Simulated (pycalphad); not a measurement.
All values are pycalphad results on the COST 507 light-alloy database (1999) (1 atm), not direct measurements. The data set is of 1999 and partly superseded. Amounts are mole fractions of atoms. Diffusion is slow at the low end, where real alloys seldom reach equilibrium.

### Question
Give the equilibrium state of Ti-0.21Mo (at.%) at 650 K.

### Answer
hcp, fraction 0.999, with 0.17 Mo at.%; bcc, fraction 0.001, with 45.5 Mo at.%.
